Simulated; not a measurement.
# Habitual settings against a tight run: Hf2Bi (P1, 6 atoms in the cell)

Self-consistent single point.

```yaml
crystal:
  lattice:
    - [5.44761, -1.92565, 0.00000]
    - [5.44761, 1.92565, 0.00000]
    - [-3.00844, 0.00000, 6.70165]
  atoms:
    - { symbol: Hf, position: [0.15243, 0.14167, 0.03768] }
    - { symbol: Hf, position: [0.86643, 0.85975, 0.94996] }
    - { symbol: Hf, position: [0.47521, 0.46236, 0.71828] }
    - { symbol: Hf, position: [0.52514, 0.51013, 0.28581] }
    - { symbol: Bi, position: [0.80637, 0.85772, 0.37696] }
    - { symbol: Bi, position: [0.17442, 0.16839, 0.63131] }
```

Level of theory: LDA (PW92), PAW files made with PBE (plane waves).

Base settings: basis.ecutwfc = 420 eV; kpoints.mp_grid.grid = 7 7 4; hamiltonian.xc = lda; hamiltonian.pseudopotentials = {kind: paw} (the program's default PAW files); scf.occupations.method = cold; scf.occupations.width = 0.2 eV.

Tight run (finer mesh or higher cutoff; not a proven limit): basis.ecutwfc: 420 eV → 590 eV; kpoints.mp_grid.grid: 7 7 4 → 10 10 6; scf.convergence.dr2_threshold: default (1e-07 eV) → 1e-09 eV. It gave Fermi level (on the code's own zero) 16.72 eV; pressure -4.55 GPa; largest force (vector length) 1.437 eV/Å.

Quick runs, as changes from the base:
- A: the base itself
- B: basis.ecutwfc: 420 eV → 295 eV; kpoints.mp_grid.grid: 7 7 4 → 4 4 4
- C: basis.ecutwfc: 420 eV → 250 eV; kpoints.mp_grid.grid: 7 7 4 → 6 6 6; hamiltonian.xc: lda → pbesol; kpoints.mp_grid.shift: default → 0.5 0.5 0.5 [PBEsol]
- D: basis.ecutwfc: 420 eV → 250 eV; kpoints.mp_grid.grid: 7 7 4 → 1 1 1; hamiltonian.xc: lda → pbesol; scf.occupations.method: cold → methfessel_paxton; kpoints.mp_grid.shift: default → 0.5 0.5 0.5 [PBEsol]
- E: basis.ecutwfc: 420 eV → 335 eV; kpoints.mp_grid.grid: 7 7 4 → 2 2 2; scf.occupations.method: cold → fermi_dirac; scf.occupations.width: 0.2 eV → 0.5 eV
- F: basis.ecutwfc: 420 eV → 210 eV; kpoints.mp_grid.grid: 7 7 4 → 4 4 4; scf.convergence.dr2_threshold: default (1e-07 eV) → 0.0001 eV

Energies are extrapolated to zero smearing width, which holds to low order in the width alone.

Dashes: time of B, D, E, F, under 30 s; energy of C, D, another energy zero.

† marks runs with another functional, U, potentials or spin treatment: their distance from the tight run is not a convergence error alone.

The count of work is k-points × plane waves × bands × iterations; it is no time. Core times come from one kind of shared machine and are given to one figure; runs under 30 s give none.

Pressures in the table are the program's without its Pulay estimate, at a fixed set of plane waves; the tight run's value above holds the estimate.

The starting cell comes from a database of computed structures (which also holds hypothetical and non-ambient phases and stackings), without a prior relaxation at this level. Its atoms were displaced at random from the sites of space group no. 12. In the base run, with a pressure of about -5 GPa the cell is away from its equilibrium volume at this level. In the base run, forces exceed 1 eV/Å.

| run | energy less tight (meV/atom) | pressure less tight (GPa) | largest miss in a force vector (eV/Å) | count of work / tight | core time / tight (rough) |
|---|---|---|---|---|---|
| A | 1.4 | -0.02 | 0.012 | 0.15 | 0.2 |
| B | 83.8 | -6.17 | 0.051 | 0.029 | – |
| C† | – | -28.54 | 0.148 | 0.061 | 0.07 |
| D† | – | -26.86 | 3.285 | 0.00062 | – |
| E | 147.4 | 1.93 | 0.428 | 0.0088 | – |
| F | 3037.8 | -102.41 | 0.341 | 0.012 | – |

Among the runs at the tight run's level, the energy misses run from 1.4 to 3037.8 meV/atom.

Keys are those of the program.
